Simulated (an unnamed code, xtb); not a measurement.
Bond length: GFN2-xTB against PBE0 for 7 species with Ga–H bonds (Å; each level at its own relaxed geometries; xtb for GFN2-xTB; the unnamed code for the rest; where no basis is named, def2-TZVP; DFT functionals carry a dispersion term only where D3 is named).

| species | quantity | GFN2-xTB |
|---|---|---|
| C3H9Ga (SMILES C[CH](C)[GaH2]), singlet | mean Ga–H bond | 1.594 |
| Ga2(mu-F)2H4, singlet | mean Ga–H bond | 1.530 |
| C2H6GaN (SMILES C=[C](N)[GaH2]), singlet | mean Ga–H bond | 1.587 |
| C3H5Ga (SMILES [GaH2][CH]1C=C1), singlet | mean Ga–H bond | 1.590 |
| GaH(CH3)2, singlet | mean Ga–H bond | 1.596 |
| C2H8GaN (SMILES C[N](C)[GaH2]), singlet | mean Ga–H bond | 1.552 |
| CH6GaN, [CH3][GaH][NH2] (Cs), singlet | mean Ga–H bond | 1.561 |

Question: In which direction, and by how much, should these GFN2-xTB values differ from PBE0?

Answer: Over these rows GFN2-xTB lies above PBE0 in 4 and below it in 3. Mean signed difference +0.004 Å (median +0.013), mean absolute 0.014 Å. Range: -0.022 (Ga2(mu-F)2H4, singlet) to +0.017 (C3H9Ga (SMILES C[CH](C)[GaH2]), singlet); nearest: CH6GaN, [CH3][GaH][NH2] (Cs), singlet.

```
species                                         quantity  GFN2-xTB    PBE   PBE0  GFN2-xTB − PBE0
----------------------------------------  --------------  --------  -----  -----  ---------------
C3H9Ga (SMILES C[CH](C)[GaH2]), singlet   mean Ga–H bond     1.594  1.587  1.577           +0.017
Ga2(mu-F)2H4, singlet                     mean Ga–H bond     1.530  1.561  1.552           -0.022
C2H6GaN (SMILES C=[C](N)[GaH2]), singlet  mean Ga–H bond     1.587  1.579  1.570           +0.017
C3H5Ga (SMILES [GaH2][CH]1C=C1), singlet  mean Ga–H bond     1.590  1.586  1.576           +0.013
GaH(CH3)2, singlet                        mean Ga–H bond     1.596  1.590  1.581           +0.015
C2H8GaN (SMILES C[N](C)[GaH2]), singlet   mean Ga–H bond     1.552  1.569  1.562           -0.009
CH6GaN, [CH3][GaH][NH2] (Cs), singlet     mean Ga–H bond     1.561  1.574  1.567           -0.006
```

PBE0 is itself an approximate functional, so these are differences between two approximations. How the rows were picked: each rests on the lowest structure that PBE0 found for a species, here main-group singlets alone whose bonds of this kind lie within 0.06 Å of each other, and only if it has the bonds drawn (isomer and cluster sets apart). 12 such values of this class stand on points that pass the checks (modes over 15 cm⁻¹, clear bonding, no singlet with degenerate open orbitals and, where defined, T1 under 0.022 for singlets or 0.03 for open shells and <S²> within 0.1 of the pure value); species with a large T1 in CCSD(T) are not taken. For 7 of them GFN2-xTB reaches like points (same bonds, angles within 12°, torsions within 30°, angle sums at three-coordinate atoms within 8°) that pass too; the other 5 are left out, so the spread may be understated. All of them are shown. Differences are taken before rounding.

C3H9Ga (SMILES C[CH](C)[GaH2]), singlet, C2H6GaN (SMILES C=[C](N)[GaH2]), singlet, C3H5Ga (SMILES [GaH2][CH]1C=C1), singlet: The multiplicity was held at 1; other spin states were not compared, and one may lie lower.
